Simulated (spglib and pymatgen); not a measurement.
Space group P2₁ (No. 4); a = 6.131 Å, b = 5.716 Å, c = 8.263 Å, α = γ = 90.00°, β = 102.24°

| atom | site | symmetry | x | y | z |
|---|---|---|---|---|---|
| Eu | 2a | 1 | 0.3426 | 0.8004 | 0.3122 |
| Hf | 2a | 1 | 0.8108 | 0.2900 | 0.2247 |
| F | 2a | 1 | 0.4497 | 0.1210 | 0.4698 |
| F | 2a | 1 | 0.0604 | 0.0668 | 0.2295 |
| F | 2a | 1 | 0.0399 | 0.5419 | 0.2381 |
| F | 2a | 1 | 0.4463 | 0.0058 | 0.7845 |
| F | 2a | 1 | 0.2429 | 0.8020 | 0.0204 |
| F | 2a | 1 | 0.1368 | 0.7894 | 0.5290 |
| F | 2a | 1 | 0.6172 | 0.0063 | 0.2115 |

Task: Generate every atomic position in the conventional cell.

Result: 18 atoms, in fractional coordinates:

```json
[
 {"atom": "Eu", "x": "0.3426", "y": "0.8004", "z": "0.3122"},
 {"atom": "Eu", "x": "0.6574", "y": "0.3004", "z": "0.6878"},
 {"atom": "Hf", "x": "0.1892", "y": "0.7900", "z": "0.7753"},
 {"atom": "Hf", "x": "0.8108", "y": "0.2900", "z": "0.2247"},
 {"atom": "F", "x": "0.4497", "y": "0.1210", "z": "0.4698"},
 {"atom": "F", "x": "0.5503", "y": "0.6210", "z": "0.5302"},
 {"atom": "F", "x": "0.0604", "y": "0.0668", "z": "0.2295"},
 {"atom": "F", "x": "0.9396", "y": "0.5668", "z": "0.7705"},
 {"atom": "F", "x": "0.0399", "y": "0.5419", "z": "0.2381"},
 {"atom": "F", "x": "0.9601", "y": "0.0419", "z": "0.7619"},
 {"atom": "F", "x": "0.4463", "y": "0.0058", "z": "0.7845"},
 {"atom": "F", "x": "0.5537", "y": "0.5058", "z": "0.2155"},
 {"atom": "F", "x": "0.2429", "y": "0.8020", "z": "0.0204"},
 {"atom": "F", "x": "0.7571", "y": "0.3020", "z": "0.9796"},
 {"atom": "F", "x": "0.1368", "y": "0.7894", "z": "0.5290"},
 {"atom": "F", "x": "0.8632", "y": "0.2894", "z": "0.4710"},
 {"atom": "F", "x": "0.3828", "y": "0.5063", "z": "0.7885"},
 {"atom": "F", "x": "0.6172", "y": "0.0063", "z": "0.2115"}
]
```

Structure: Materials Project mp-1212722, relaxed with DFT. Analysis: spglib and pymatgen, 0.01 Å.
